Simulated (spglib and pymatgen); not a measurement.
```cif
data_Bi6Se6
_chemical_formula_sum 'Bi6 Se6'
_space_group_name_H-M_alt 'P-3m1'
_space_group_IT_number 164
_space_group_name_Hall '-P 3 2"'
_cell_length_a 4.22755
_cell_length_b 4.22755
_cell_length_c 24.14733
_cell_angle_alpha 90.000
_cell_angle_beta 90.000
_cell_angle_gamma 120.000
loop_
_atom_site_label
_atom_site_type_symbol
_atom_site_symmetry_multiplicity
_atom_site_Wyckoff_symbol
_atom_site_fract_x
_atom_site_fract_y
_atom_site_fract_z
_atom_site_occupancy
Bi1 Bi 2 d 0.66667 0.33333 0.46359 1
Bi2 Bi 2 d 0.33333 0.66667 0.28506 1
Bi3 Bi 2 c 0.00000 0.00000 0.12759 1
Se1 Se 2 c 0.00000 0.00000 0.34879 1
Se2 Se 2 d 0.66667 0.33333 0.20733 1
Se3 Se 2 d 0.33333 0.66667 0.06534 1
```

Problem. Decompose the zone-centre vibrations into irreducible representations and say which are IR or Raman active.

Solution. Point group -3m, 12 atoms in the primitive cell, 36 modes. Γ = 6A1g + 6Eg + 6A2u + 6Eu. Acoustic: A2u + Eu. IR active: 5A2u + 5Eu. Raman active: 6A1g + 6Eg. Silent: none. (Labels as in phonopy's character tables, standard setting.)

Structure: Materials Project mp-27902, relaxed with DFT. (spglib and pymatgen; tolerance 0.01 Å.)
